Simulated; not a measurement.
**HfSeS (1T monolayer): converging the G0W0 gap**

How do accuracy and time trade against each other in G0W0 on HfSeS (1T monolayer)?

Main program and level: unnamed code; G0W0 on PBE, plane waves, PAW; PAW set soft_1.

## 1. The structure

The cell holds 3 atoms: 1 Hf, 1 S and 1 Se. Cell: a = 3.681 Å, b = 3.681 Å, c = 29.300 Å, α = 90.0°, β = 90.0°, γ = 120.0°. Vacuum lies along c.

The structure was relaxed with PBE-D3(BJ). The runs that relaxed it are not among those shown. Spin-orbit coupling is left out unless a step names it. The Coulomb interaction is cut off across the vacuum.

## 2. 205 empty bands, screening to 41 eV

Now the one-shot GW correction: screening in the RPA, then the self-energy of the levels asked for. This step takes PAW set soft_1 files.

input.yaml

```yaml
crystal:
  lattice:
    - [3.681448128, 0.0, 0.0]
    - [-1.840724064, 3.1882276016, 0.0]
    - [0.0, 0.0, 29.3]
  atoms:
    - { symbol: Hf, position: [0.0, 0.0, 0.5039568978] }
    - { symbol: S, position: [0.3333333333, 0.6666666667, 0.551682993] }
    - { symbol: Se, position: [0.6666666667, 0.3333333333, 0.448317007] }
  periodic: [true, true, false]
kpoints:
  mp_grid: { grid: [6, 6, 1] }
hamiltonian:
  xc: pbe
  pseudopotentials: { kind: paw, paw: { folder: soft_1 } }
scf:
  occupations: { method: fixed }
gw:
  n_empty_bands: 205
  ecut_chi: 41
  qp_bands: [v2, c2]
  qp_kpoints: band_edges
  screening: { model: contour_deformation }
```

The run is started by

```
$ dft run input.yaml --threads 4 --pin off --max-ram 17510MiB --backend cpu --events-out ev --progress --plain --runs-dir out
```

Numbers of over 12 decimals in the logs are rounded to 6 here.

What it wrote:

```text
Engine: dft, aarch64-unknown-linux-gnu
Pseudopotentials: kind: paw
Pseudopotential: Hf, paw, valence charge 26, recommended cutoff 420 eV (normal), soft_1/Hf.paw
Pseudopotential: S, paw, valence charge 6, recommended cutoff 420 eV (normal), soft_1/S.paw
Pseudopotential: Se, paw, valence charge 16, recommended cutoff 420 eV (normal), soft_1/Se.paw
Functional definition: PBE
  parameter kappa = 0.804
  parameter beta = 0.066725
  exchange = pbe_x(kappa = kappa, mu = beta*pi^2/3)
  correlation = pbe_c(beta = beta)
Crystal: 3 atoms, lattice volume = 343.903 Å³
Basis set: ecut = 420 eV, 6733 PW (Γ)
Bands: 29, of which v1, the nominal top of the filled ones, is band 24 counted from 1 (23 counted from 0)
Symmetry: 6 space group operations
Space group: P3m1 (ITA 156), of the structure as read, at distance tolerance 7.0e-5 Å
k-points: 7 of 36 (time reversal used)
Non-local potential: Hf, projectors of the file, l = 0: 3, l = 1: 2, l = 2: 2, l = 3: 3
Non-local potential: S, projectors of the file, l = 0: 2, l = 1: 2, l = 2: 1
Non-local potential: Se, projectors of the file, l = 0: 2, l = 1: 2, l = 2: 3, l = 3: 1
PAW form: soft (Blöchl's): semilocal exchange-correlation on the pseudo side does not see the compensation charge
PAW one-centre angular grid: Hf, 590 points (default); XC on 64 Gauss nodes
PAW one-centre angular grid: S, 110 points (default); XC on 64 Gauss nodes
PAW one-centre angular grid: Se, 590 points (default); XC on 64 Gauss nodes
Initial density: superposition of atomic densities (neutral atoms: chi_scale 0, normalization atom)
Initial wavefunctions: pseudopotential atomic-orbital guess
Functional: x = pbe(κ = 0.804, μ = 0.219515), c = pbe(β = 0.066725)
SCF iter   1: F=—  HF=-22098.432789 eV  |F-HF|=—  |Δ(HF+E_count)|=         —  Δρ=2.15e-2  dr2=2.57e0  ethr=3.10e-3  ⟨swp⟩=6.7  Hψ=928  notcnv=0  defer=19
preconditioner: auto → Resta (q_TF=auto, 1.965 Å⁻¹)  ε∞=1.9  [insulator: Δε(μ)=1.525 eV  Ē_g=11.865 eV  n_scr=18 (ndim 8)  ℏωp=11.0 eV  f_vac=0.770  ε∞_Penn≈1.9  vacuum switching on, ρ_ref=1.0e-2 e/Å³]
SCF iter   2: F=—  HF=-22097.773676 eV  |F-HF|=—  |Δ(HF+E_count)|=   6.59e-1  Δρ=8.94e-3  dr2=4.18e-1  ethr=3.10e-3  ⟨swp⟩=4.9  Hψ=499  notcnv=0  defer=17
SCF iter   3: F=—  HF=-22097.711503 eV  |F-HF|=—  |Δ(HF+E_count)|=   6.22e-2  Δρ=5.00e-3  dr2=1.19e-1  ethr=8.71e-4  ⟨swp⟩=4.1  Hψ=412  notcnv=0  defer=21
SCF iter   4: F=—  HF=-22097.703077 eV  |F-HF|=—  |Δ(HF+E_count)|=   8.43e-3  Δρ=2.23e-3  dr2=4.75e-2  ethr=2.47e-4  ⟨swp⟩=4.0  Hψ=405  notcnv=0  defer=21
SCF iter   5: F=—  HF=-22097.703094 eV  |F-HF|=—  |Δ(HF+E_count)|=   1.68e-5  Δρ=1.36e-3  dr2=2.79e-2  ethr=9.90e-5  ⟨swp⟩=4.0  Hψ=312  notcnv=0  defer=21
SCF iter   6: F=—  HF=-22097.701078 eV  |F-HF|=—  |Δ(HF+E_count)|=   2.02e-3  Δρ=6.54e-4  dr2=5.91e-3  ethr=5.81e-5  ⟨swp⟩=2.6  Hψ=272  notcnv=0  defer=21
SCF iter   7: F=—  HF=-22097.700730 eV  |F-HF|=—  |Δ(HF+E_count)|=   3.47e-4  Δρ=1.67e-4  dr2=3.42e-4  ethr=1.23e-5  ⟨swp⟩=3.3  Hψ=305  notcnv=0  defer=21
SCF iter   8: F=—  HF=-22097.700777 eV  |F-HF|=—  |Δ(HF+E_count)|=   4.70e-5  Δρ=5.80e-5  dr2=8.45e-6  ethr=7.13e-7  ⟨swp⟩=2.6  Hψ=339  notcnv=0  defer=21
SCF iter   9: F=—  HF=-22097.700779 eV  |F-HF|=—  |Δ(HF+E_count)|=   1.78e-6  Δρ=3.72e-5  dr2=7.74e-6  ethr=1.76e-8  ⟨swp⟩=3.7  Hψ=489  notcnv=0  defer=20
SCF iter  10: F=—  HF=-22097.700777 eV  |F-HF|=—  |Δ(HF+E_count)|=   1.49e-6  Δρ=1.44e-5  dr2=1.82e-6  ethr=1.61e-8  ⟨swp⟩=2.3  Hψ=349  notcnv=0  defer=20
SCF iter  11: F=-22097.700777 eV  HF=-22097.700777 eV  |F-HF|=1.05e-7  |Δ(HF+E_count)|=   3.06e-7  Δρ=2.81e-6  dr2=8.20e-8  ethr=2.08e-10  ⟨swp⟩=17.4  Hψ=1349  notcnv=0
SCF 1 converged in 11 iterations: F = -22097.700777 eV  dr2 = 8.20e-8
  greatest PAW one-centre occupation: 1.000 electrons in one spin orbital (limit 2), on the Se atom at site 2 (counted from 0), in its partial waves of l = 2
NSCF: frozen V_eff on 7 k-points
G₀W₀ screening: q 1/7
[... further progress lines ...]
SCF converged after 11 iterations
Free energy (F): -22097.700777 eV
Harris-Foulkes:  -22097.700777 eV  (|F-HF|=1.05e-7)
Internal energy: -22097.700777 eV  (E = F + TS)
E sigma→0 (E₀):  -22097.700777 eV
Fermi energy:    -5.728730 eV
--- Per-component energies (eV) ---
  E_band       = -1306.129206
  E_kinetic    = 621.340168
  E_local      = -117451.943340  (includes V_loc(G=0)·N_el)
  E_nonlocal   = -259.476319
  E_hartree    = 58233.824067
  E_xc         = -440.155660
  E_vxc        = -427.299277  (∫ρ·V_xc dr)
  E_paw        = -10435.827871  (= ΣΔE_a)
  E_vpaw       = -256.372083  (= ΣTr[D̂ρ^β])
  E_aug_tail   = -0.000293  (compensation charges beyond the density's cutoff)
  E_ewald      = 47634.538471
  E_smearing   = -0.000000  (= −TS)
  E_closure    = 0.000000  (closes the sum)
  Σ components = -22097.700777   (vs F -22097.700777, Δ=0.00e0)
--- Band table (eV; the first three rows and the last of 7) ---
  k-point 0: bands = [... 20 lower, -8.6033, -6.9918, -5.7287, -5.7287, -4.1353, -4.1353, -3.5455, -1.1828, ... 1 higher]
  k-point 1: bands = [... 20 lower, -8.4911, -7.4132, -6.5714, -6.3595, -4.2904, -3.3511, -2.9827, -1.4449, ... 1 higher]
  k-point 2: bands = [... 20 lower, -8.5966, -8.4231, -6.9844, -6.8232, -4.8099, -2.5402, -2.3738, -0.6354, ... 1 higher]
  k-point 6: bands = [... 20 lower, -9.3027, -8.0345, -7.9180, -7.8257, -3.3942, -2.8256, -2.5691, -0.5238, ... 1 higher]
--- G₀W₀: contour deformation, 7 samples at zero and on the imaginary axis and 2 off it, 36 q-points, 205 empty bands' worth ---
  eigenvalues of the whole cell's RPA ε∞ on this k-mesh (on a slab, of 1 + 4πα/V) = 1.1625, 4.1055, 4.1055; static W/v taken at q = 0 is 0.461114
  gw.qp_kpoints: band_edges: 6 of 7 stored k-points solved, in 1 pass; an edge of the gap read off the rows below is read off those points alone
    valence top: of the k-points left out ik 5 came nearest to being solved in a further pass, in band 24 (counted from 1, as in the quasiparticle table): it holds the edge there only if its correction is more favourable than any solved in that band by at least 1.583 eV; those differ by 0.148 eV
    conduction bottom: of the k-points left out ik 5 came nearest to being solved in a further pass, in band 25 (counted from 1, as in the quasiparticle table): it holds the edge there only if its correction is more favourable than any solved in that band by at least 0.914 eV; those differ by 0.122 eV
    ik  band        ε_KS         Σx   Σc(E_QP)       V_xc       Z   E_QP_lin       E_QP  E_QP is
     0    23     -5.7287   -18.0829     1.7884   -16.1329  0.7247    -5.8913    -5.8903  root
     0    24     -5.7287   -18.0829     1.7884   -16.1329  0.7247    -5.8913    -5.8903  root
     0    25     -4.1353   -10.8320    -4.2301   -15.8933  0.7164    -3.2648    -3.3041  root
     0    26     -4.1353   -10.8320    -4.2301   -15.8933  0.7164    -3.2648    -3.3041  root
     1    23     -6.5714   -17.4073     2.2411   -14.8577  0.7107    -6.8842    -6.8799  root
     1    24     -6.3595   -17.5077     1.6980   -15.6148  0.7175    -6.5560    -6.5543  root
     1    25     -4.2904   -10.4658    -4.0143   -15.2620  0.7186    -3.4754    -3.5086  root
     1    26     -3.3511   -11.3267    -4.3371   -16.4989  0.7023    -2.4739    -2.5161  root
     2    23     -6.9844   -17.6188     2.3937   -14.9121  0.7014    -7.3021    -7.2973  root
     2    24     -6.8232   -17.7470     2.1001   -15.3753  0.7109    -7.0983    -7.0949  root
     2    25     -4.8099   -10.0736    -3.7066   -14.5025  0.7240    -4.0611    -4.0877  root
     2    26     -2.5402   -11.3571    -5.0089   -17.2572  0.6881    -1.6028    -1.6489  root
     3    23     -7.3728   -17.5645     2.5624   -14.6319  0.6941    -7.7501    -7.7429  root
     3    24     -6.8618   -17.9705     2.2811   -15.3915  0.7107    -7.1639    -7.1596  root
     3    25     -4.9844   -10.2387    -3.5389   -14.4870  0.7242    -4.2492    -4.2749  root
     3    26     -2.1920   -11.7336    -5.3632   -18.0391  0.6826    -1.1967    -1.2496  root
     4    23     -7.3486   -17.2996     2.0940   -14.9491  0.6969    -7.6087    -7.6052  root
     4    24     -6.6649   -17.8008     2.3352   -15.1745  0.7081    -6.9599    -6.9560  root
     4    25     -3.9130   -10.3643    -4.2307   -15.3737  0.7102    -3.0993    -3.1343  root
     4    26     -3.4901   -10.7051    -4.0038   -15.4793  0.7061    -2.6862    -2.7197  root
     6    23     -7.9180   -17.6653     2.8953   -14.3732  0.6842    -8.3233    -8.3148  root
     6    24     -7.8257   -17.8221     2.6268   -14.8859  0.6793    -8.1418    -8.1351  root
     6    25     -3.3942   -10.2343    -4.7079   -15.7594  0.7055    -2.5383    -2.5771  root
     6    26     -2.8256   -11.0292    -4.6100   -16.4793  0.6925    -1.9384    -1.9855  root
```

Elapsed: 80 s, on 4 threads of Arm Neoverse V1, shared host; peak memory 2 GiB.

Numbers from this step:

```
bands summed                                 : 229
plane waves in the screening matrix          : 181
q-points in the mesh                         : 36
G0W0 gap on the mesh                         : 1.615 eV
k of the valence top                         : 0, 0, 0
k of the conduction bottom                   : 0, -0.5, 0
starting gap on the mesh                     : 0.7444 eV
Z at the valence top                         : 0.7247
Z at the conduction bottom                   : 0.7242
least direct G0W0 gap on the computed points : 2.586 eV
```

The gap on the mesh goes from 0.74 eV to 1.62 eV, a correction of +0.87 eV. Between the two edge states, bare exchange in place of the xc potential would open the gap by 6.20 eV, and correlation takes back 5.33 eV.

## 3. 507 empty bands, screening to 75 eV

Bands and screening cutoff are moved together, since each hides the error of the other.

input.yaml: that of step 2 with these lines changed.

```diff
@@ -17,5 +17,6 @@
   occupations: { method: fixed }
+  convergence: { dr2_threshold: 1.0e-10 }
 gw:
-  n_empty_bands: 205
-  ecut_chi: 41
+  n_empty_bands: 507
+  ecut_chi: 75.0
   qp_bands: [v2, c2]
```

What it wrote:

```text
[...]
Crystal: 3 atoms, lattice volume = 343.903 Å³
Basis set: ecut = 420 eV, 6733 PW (Γ)
Bands: 29, of which v1, the nominal top of the filled ones, is band 24 counted from 1 (23 counted from 0)
Symmetry: 6 space group operations
[...]
k-points: 7 of 36 (time reversal used)
[...]
SCF iter   1: F=—  HF=-22098.432789 eV  |F-HF|=—  |Δ(HF+E_count)|=         —  Δρ=2.15e-2  dr2=2.57e0  ethr=3.10e-3  ⟨swp⟩=6.7  Hψ=928  notcnv=0  defer=19
[...]
SCF iter  15: F=-22097.700777 eV  HF=-22097.700777 eV  |F-HF|=8.73e-11  |Δ(HF+E_count)|=  1.02e-10  Δρ=4.79e-8  dr2=1.44e-11  ethr=1.00e-12  ⟨swp⟩=18.6  Hψ=1087  notcnv=0
SCF 1 converged in 15 iterations: F = -22097.700777 eV  dr2 = 1.44e-11
[...]
NSCF: frozen V_eff on 7 k-points
G₀W₀ screening: q 1/7
[... further progress lines ...]
SCF converged after 15 iterations
Free energy (F): -22097.700777 eV
[...]
Internal energy: -22097.700777 eV  (E = F + TS)
E sigma→0 (E₀):  -22097.700777 eV
Fermi energy:    -5.728651 eV
[...]
--- Band table (eV; the first three rows and the last of 7) ---
  k-point 0: bands = [... 20 lower, -8.6033, -6.9917, -5.7287, -5.7287, -4.1352, -4.1352, -3.5454, -1.1828, ... 1 higher]
  k-point 1: bands = [... 20 lower, -8.4911, -7.4131, -6.5713, -6.3594, -4.2903, -3.3511, -2.9826, -1.4449, ... 1 higher]
  k-point 2: bands = [... 20 lower, -8.5965, -8.4231, -6.9843, -6.8231, -4.8099, -2.5401, -2.3737, -0.6353, ... 1 higher]
  k-point 6: bands = [... 20 lower, -9.3026, -8.0345, -7.9180, -7.8256, -3.3942, -2.8256, -2.5690, -0.5237, ... 1 higher]
[...]
0    23     -5.7287   -18.0830     1.4944   -16.1329  0.7175    -6.1931    -6.1842  root
     0    24     -5.7287   -18.0830     1.4944   -16.1329  0.7175    -6.1931    -6.1842  root
     0    25     -4.1352   -10.8320    -4.4538   -15.8932  0.7107    -3.5087    -3.5277  root
     0    26     -4.1352   -10.8320    -4.4538   -15.8932  0.7107    -3.5087    -3.5277  root
     1    23     -6.5713   -17.4073     1.9966   -14.8577  0.7037    -7.1400    -7.1244  root
     1    24     -6.3594   -17.5077     1.4306   -15.6148  0.7111    -6.8314    -6.8216  root
     1    25     -4.2903   -10.4658    -4.2301   -15.2619  0.7133    -3.7083    -3.7243  root
     1    26     -3.3511   -11.3267    -4.5800   -16.4989  0.6967    -2.7394    -2.7589  root
[...]
6    23     -7.9180   -17.6653     2.6852   -14.3732  0.6783    -8.5460    -8.5248  root
     6    24     -7.8256   -17.8221     2.4022   -14.8859  0.6724    -8.3807    -8.3596  root
     6    25     -3.3942   -10.2342    -4.9276   -15.7594  0.7011    -2.7773    -2.7966  root
     6    26     -2.8256   -11.0291    -4.8486   -16.4793  0.6862    -2.2016    -2.2240  root
```

It took 7.9 min on 4 threads; peak memory 5.5 GiB.

Numbers from this step:

```
bands summed                                 : 531
plane waves in the screening matrix          : 539
q-points in the mesh                         : 36
G0W0 gap on the mesh                         : 1.707 eV
k of the valence top                         : 0, 0, 0
k of the conduction bottom                   : 0, -0.5, 0
starting gap on the mesh                     : 0.7444 eV
Z at the valence top                         : 0.7175
Z at the conduction bottom                   : 0.7191
least direct G0W0 gap on the computed points : 2.656 eV
```

Against the run with 6×6×1 mesh, 205 empty bands, screening to 41 eV, PAW set soft_1 files, the gap moves by +0.09 eV.

## 4. The runs together

Times are wall times on 4 threads of Arm Neoverse V1, shared host, good to a factor of about two.

```csv
mesh,files,frequency,bands summed,cutoff (eV),start (eV),G0W0 (eV),time,host memory (GiB)
6×6×1,PAW set soft_1,contour deformation,229,41,0.744,1.615,80 s,2.0
6×6×1,PAW set soft_1,contour deformation,531,75,0.744,1.707,7.9 min,5.5
```

The parts of the quasiparticle energy at the two band edges (eV; QP = start + Σx + Σc − Vxc):

```csv
run,edge,start,Σx,Σc,Vxc,Z,QP
229 bands,valence top,-5.73,-18.08,1.79,-16.13,0.72,-5.89
229 bands,conduction bottom,-4.98,-10.24,-3.54,-14.49,0.72,-4.27
531 bands,valence top,-5.73,-18.08,1.49,-16.13,0.72,-6.18
531 bands,conduction bottom,-4.98,-10.24,-3.74,-14.49,0.72,-4.48
```

## 5. Outcome

| Quantity | Value |
| --- | --- |
| 229 bands, 41 eV | 1.615 eV |
| 531 bands, 75 eV | 1.707 eV |
| estimated limit in bands and cutoff | 1.78 eV |
| mesh and start | 6×6×1, PBE |

A line in one over the bands through the two rungs gives 1.78 eV, +0.07 eV from the top rung; with two points alone it is an unchecked estimate. The rungs stand 0.16 eV (229 bands) and 0.07 eV (531 bands) from it. From 229 to 531 bands the gap moves by +0.09 eV while the time grows 6.0-fold. Σc changes by −0.29 eV at the valence top and −0.20 eV at the conduction bottom, so the levels themselves move more than the gap between them. The mesh in the plane is coarse for a sheet; gap and any exciton binding can still move on denser ones. The many-body steps are scalar-relativistic: spin-orbit coupling is not in them.

[Paths, hosts, dates, memory and timing lines, banners, echoed tables and standing remarks are left out of the program output.]

[Logs are printed without paths, hosts, clocks, repeated set-up lines and the standing remarks that a program may print on its own settings, such as how far it seeks lower states.]

[Runs of the session that timed out or met a known fault of the program may be left out.]

[Cells called generated may have been cut or substituted from an entry of the Crystallography Open Database or the Materials Project.]

[Hosts, paths, dates, database ids (printed as entryN), source tags and the programs' standing remarks are cut or masked in the printed files.]
